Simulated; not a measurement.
Input (B3LYP-D3(BJ)/def2-TZVP):

Input for the program:
```yaml
crystal:
  periodic: [false, false, false]
  atoms:
    - {symbol: N, position_ang: [-0.00000000, -0.00000000, -1.72022924]}
    - {symbol: C, position_ang: [-0.00000000, -0.00000000, -0.58190494]}
    - {symbol: C, position_ang: [0.00000000, 0.00000000, 0.78307236]}
    - {symbol: N, position_ang: [0.00000000, 0.00000000, 1.93863969]}
    - {symbol: H, position_ang: [-0.00000000, -0.00000000, -2.73587765]}
basis:
  gaussian:
    orbitals: def2-TZVP
hamiltonian:
  xc: b3lyp
  dispersion: d3bj
total_charge: 1
phonons: {temperatures: {t_min: 298.15, t_max: 298.15, t_step: 100}}
```

Output:

```
Functional definition: B3LYP
integrals: 0.03 GiB planned
714 factors; their error is unknown
mean field: 0.38 GiB planned
mean field evaluation 1: about -5052.8922 eV, gradient 6.7e1 eV
mean field evaluation 2: about -5044.8416 eV, gradient 8.8e1 eV
mean field evaluation 4: about -5060.9131 eV, gradient 7.0e0 eV
mean field evaluation 8: about -5061.0061 eV, gradient 1.8e-1 eV
mean field evaluation 16: about -5061.0162 eV, gradient 5.0e-5 eV
mean field -5061.01618325 eV, -185.9889142545 hartree, gradient 5.0e-5 eV, S^2 0.000000; 0 other end points of the search recorded, 0 dependent functions left out
the calculation of the forces begins
reference -5061.01638042 eV, -185.9889215003 hartree; 13, 13 occupied and 117, 117 virtual orbitals, 714 factors
these checks for a lower state are left out or cut short: stability, starts, cluster_reference, orbital_swaps, neighbouring_geometries, increment
integrals: 0.03 GiB planned
714 factors; their error is unknown
mean field: 0.38 GiB planned
mean field -5061.01616966 eV, -185.9889137550 hartree, gradient 9.6e-7 eV, S^2 0.000000; 0 other end points of the search recorded, 0 dependent functions left out
the calculation of the forces begins
reference -5061.01636683 eV, -185.9889210008 hartree; 13, 13 occupied and 117, 117 virtual orbitals, 714 factors
these checks for a lower state are left out or cut short: stability, starts, cluster_reference, orbital_swaps, neighbouring_geometries, increment
integrals: 0.03 GiB planned
714 factors; their error is unknown
mean field: 0.38 GiB planned
mean field evaluation 32: about -5061.0162 eV, gradient 7.9e-7 eV
mean field -5061.01616966 eV, -185.9889137550 hartree, gradient 9.6e-7 eV, S^2 0.000000; 0 other end points of the search recorded, 0 dependent functions left out
the calculation of the forces begins
reference -5061.01636683 eV, -185.9889210008 hartree; 13, 13 occupied and 117, 117 virtual orbitals, 714 factors
these checks for a lower state are left out or cut short: stability, starts, cluster_reference, orbital_swaps, neighbouring_geometries, increment
integrals: 0.03 GiB planned
714 factors; their error is unknown
mean field: 0.38 GiB planned
mean field -5061.01616966 eV, -185.9889137550 hartree, gradient 9.6e-7 eV, S^2 0.000000; 0 other end points of the search recorded, 0 dependent functions left out
the calculation of the forces begins
reference -5061.01636683 eV, -185.9889210008 hartree; 13, 13 occupied and 117, 117 virtual orbitals, 714 factors
these checks for a lower state are left out or cut short: stability, starts, cluster_reference, orbital_swaps, neighbouring_geometries, increment
integrals: 0.03 GiB planned
714 factors; their error is unknown
mean field: 0.38 GiB planned
mean field -5061.01616966 eV, -185.9889137550 hartree, gradient 9.6e-7 eV, S^2 0.000000; 0 other end points of the search recorded, 0 dependent functions left out
the calculation of the forces begins
reference -5061.01636683 eV, -185.9889210008 hartree; 13, 13 occupied and 117, 117 virtual orbitals, 714 factors
these checks for a lower state are left out or cut short: stability, starts, cluster_reference, orbital_swaps, neighbouring_geometries, increment
integrals: 0.03 GiB planned
714 factors; their error is unknown
mean field: 0.38 GiB planned
mean field -5061.01559058 eV, -185.9888924744 hartree, gradient 9.3e-7 eV, S^2 0.000000; 0 other end points of the search recorded, 0 dependent functions left out
the calculation of the forces begins
reference -5061.01578774 eV, -185.9888997197 hartree; 13, 13 occupied and 117, 117 virtual orbitals, 714 factors
these checks for a lower state are left out or cut short: stability, starts, cluster_reference, orbital_swaps, neighbouring_geometries, increment
integrals: 0.03 GiB planned
[...]
mean field -5061.01616604 eV, -185.9889136221 hartree, gradient 9.5e-7 eV, S^2 0.000000; 0 other end points of the search recorded, 0 dependent functions left out
the calculation of the forces begins
reference -5061.01636321 eV, -185.9889208679 hartree; 13, 13 occupied and 117, 117 virtual orbitals, 714 factors
these checks for a lower state are left out or cut short: stability, starts, cluster_reference, orbital_swaps, neighbouring_geometries, increment
integrals: 0.03 GiB planned
714 factors; their error is unknown
mean field: 0.38 GiB planned
mean field -5061.01570777 eV, -185.9888967809 hartree, gradient 1.2e-6 eV, S^2 0.000000; 0 other end points of the search recorded, 0 dependent functions left out
the calculation of the forces begins
reference -5061.01590496 eV, -185.9889040276 hartree; 13, 13 occupied and 117, 117 virtual orbitals, 714 factors
these checks for a lower state are left out or cut short: stability, starts, cluster_reference, orbital_swaps, neighbouring_geometries, increment
integrals: 0.03 GiB planned
714 factors; their error is unknown
mean field: 0.38 GiB planned
mean field evaluation 160: about -5061.0157 eV, gradient 7.2e-7 eV
mean field -5061.01566497 eV, -185.9888952082 hartree, gradient 9.1e-7 eV, S^2 0.000000; 0 other end points of the search recorded, 0 dependent functions left out
the calculation of the forces begins
reference -5061.01586212 eV, -185.9889024531 hartree; 13, 13 occupied and 117, 117 virtual orbitals, 714 factors
these checks for a lower state are left out or cut short: stability, starts, cluster_reference, orbital_swaps, neighbouring_geometries, increment
integrals: 0.03 GiB planned
714 factors; their error is unknown
mean field: 0.38 GiB planned
mean field -5061.01618001 eV, -185.9889141355 hartree, gradient 9.4e-7 eV, S^2 0.000000; 0 other end points of the search recorded, 0 dependent functions left out
the calculation of the forces begins
reference -5061.01637718 eV, -185.9889213813 hartree; 13, 13 occupied and 117, 117 virtual orbitals, 714 factors
these checks for a lower state are left out or cut short: stability, starts, cluster_reference, orbital_swaps, neighbouring_geometries, increment
integrals: 0.03 GiB planned
714 factors; their error is unknown
mean field: 0.38 GiB planned
mean field -5061.01618001 eV, -185.9889141355 hartree, gradient 9.4e-7 eV, S^2 0.000000; 0 other end points of the search recorded, 0 dependent functions left out
the calculation of the forces begins
reference -5061.01637718 eV, -185.9889213813 hartree; 13, 13 occupied and 117, 117 virtual orbitals, 714 factors
these checks for a lower state are left out or cut short: stability, starts, cluster_reference, orbital_swaps, neighbouring_geometries, increment
integrals: 0.03 GiB planned
714 factors; their error is unknown
mean field: 0.38 GiB planned
mean field -5061.01618001 eV, -185.9889141355 hartree, gradient 9.4e-7 eV, S^2 0.000000; 0 other end points of the search recorded, 0 dependent functions left out
the calculation of the forces begins
reference -5061.01637718 eV, -185.9889213813 hartree; 13, 13 occupied and 117, 117 virtual orbitals, 714 factors
these checks for a lower state are left out or cut short: stability, starts, cluster_reference, orbital_swaps, neighbouring_geometries, increment
integrals: 0.03 GiB planned
714 factors; their error is unknown
mean field: 0.38 GiB planned
mean field evaluation 192: about -5061.0162 eV, gradient 7.6e-7 eV
mean field -5061.01618001 eV, -185.9889141355 hartree, gradient 9.4e-7 eV, S^2 0.000000; 0 other end points of the search recorded, 0 dependent functions left out
the calculation of the forces begins
reference -5061.01637718 eV, -185.9889213813 hartree; 13, 13 occupied and 117, 117 virtual orbitals, 714 factors
these checks for a lower state are left out or cut short: stability, starts, cluster_reference, orbital_swaps, neighbouring_geometries, increment
integrals: 0.03 GiB planned
714 factors; their error is unknown
mean field: 0.38 GiB planned
mean field -5061.01585507 eV, -185.9889021942 hartree, gradient 9.2e-7 eV, S^2 0.000000; 0 other end points of the search recorded, 0 dependent functions left out
the calculation of the forces begins
reference -5061.01605224 eV, -185.9889094401 hartree; 13, 13 occupied and 117, 117 virtual orbitals, 714 factors
these checks for a lower state are left out or cut short: stability, starts, cluster_reference, orbital_swaps, neighbouring_geometries, increment
integrals: 0.03 GiB planned
714 factors; their error is unknown
mean field: 0.38 GiB planned
mean field -5061.01577746 eV, -185.9888993418 hartree, gradient 1.0e-6 eV, S^2 0.000000; 0 other end points of the search recorded, 0 dependent functions left out
the calculation of the forces begins
reference -5061.01597462 eV, -185.9889065875 hartree; 13, 13 occupied and 117, 117 virtual orbitals, 714 factors
these checks for a lower state are left out or cut short: stability, starts, cluster_reference, orbital_swaps, neighbouring_geometries, increment
integrals: 0.03 GiB planned
714 factors; their error is unknown
mean field: 0.38 GiB planned
mean field -5061.01617981 eV, -185.9889141280 hartree, gradient 9.6e-7 eV, S^2 0.000000; 0 other end points of the search recorded, 0 dependent functions left out
the calculation of the forces begins
reference -5061.01637698 eV, -185.9889213738 hartree; 13, 13 occupied and 117, 117 virtual orbitals, 714 factors
these checks for a lower state are left out or cut short: stability, starts, cluster_reference, orbital_swaps, neighbouring_geometries, increment
integrals: 0.03 GiB planned
714 factors; their error is unknown
mean field: 0.38 GiB planned
mean field evaluation 224: about -5061.0162 eV, gradient 7.8e-7 eV
mean field -5061.01617981 eV, -185.9889141280 hartree, gradient 9.5e-7 eV, S^2 0.000000; 0 other end points of the search recorded, 0 dependent functions left out
the calculation of the forces begins
reference -5061.01637698 eV, -185.9889213738 hartree; 13, 13 occupied and 117, 117 virtual orbitals, 714 factors
these checks for a lower state are left out or cut short: stability, starts, cluster_reference, orbital_swaps, neighbouring_geometries, increment
integrals: 0.03 GiB planned
714 factors; their error is unknown
mean field: 0.38 GiB planned
mean field -5061.01617981 eV, -185.9889141280 hartree, gradient 9.5e-7 eV, S^2 0.000000; 0 other end points of the search recorded, 0 dependent functions left out
the calculation of the forces begins
reference -5061.01637698 eV, -185.9889213738 hartree; 13, 13 occupied and 117, 117 virtual orbitals, 714 factors
these checks for a lower state are left out or cut short: stability, starts, cluster_reference, orbital_swaps, neighbouring_geometries, increment
integrals: 0.03 GiB planned
714 factors; their error is unknown
mean field: 0.38 GiB planned
mean field -5061.01617981 eV, -185.9889141280 hartree, gradient 9.5e-7 eV, S^2 0.000000; 0 other end points of the search recorded, 0 dependent functions left out
the calculation of the forces begins
reference -5061.01637698 eV, -185.9889213738 hartree; 13, 13 occupied and 117, 117 virtual orbitals, 714 factors
these checks for a lower state are left out or cut short: stability, starts, cluster_reference, orbital_swaps, neighbouring_geometries, increment
integrals: 0.03 GiB planned
714 factors; their error is unknown
mean field: 0.38 GiB planned
mean field -5061.01603073 eV, -185.9889086494 hartree, gradient 9.6e-7 eV, S^2 0.000000; 0 other end points of the search recorded, 0 dependent functions left out
the calculation of the forces begins
reference -5061.01622787 eV, -185.9889158942 hartree; 13, 13 occupied and 117, 117 virtual orbitals, 714 factors
these checks for a lower state are left out or cut short: stability, starts, cluster_reference, orbital_swaps, neighbouring_geometries, increment
integrals: 0.03 GiB planned
714 factors; their error is unknown
mean field: 0.38 GiB planned
mean field evaluation 256: about -5061.0161 eV, gradient 7.7e-7 eV
mean field -5061.01606445 eV, -185.9889098887 hartree, gradient 9.4e-7 eV, S^2 0.000000; 0 other end points of the search recorded, 0 dependent functions left out
the calculation of the forces begins
reference -5061.01626165 eV, -185.9889171354 hartree; 13, 13 occupied and 117, 117 virtual orbitals, 714 factors
Total energy: -5061.14794565 eV, -185.9937564335 hartree
Atom 0 at    -0.000000    -0.000000    -1.720229 Å, force    -0.000000     0.000000    -0.000159 eV/Å
Atom 1 at    -0.000000    -0.000000    -0.581905 Å, force    -0.000000    -0.000000     0.000138 eV/Å
Atom 2 at     0.000000     0.000000     0.783072 Å, force    -0.000000    -0.000000    -0.000152 eV/Å
Atom 3 at     0.000000     0.000000     1.938640 Å, force     0.000000     0.000000     0.000139 eV/Å
Atom 4 at    -0.000000    -0.000000    -2.735878 Å, force     0.000000     0.000000     0.000034 eV/Å
Dipole moment:     0.000000     0.000000    -1.200014 e Å
Vibrations: 221.97 221.97 549.39 549.39 596.69 596.69 896.62 2280.98 2450.52 3594.03 cm⁻¹, zero-point energy 0.741318 eV
```

It need not be the lowest isomer of its formula.
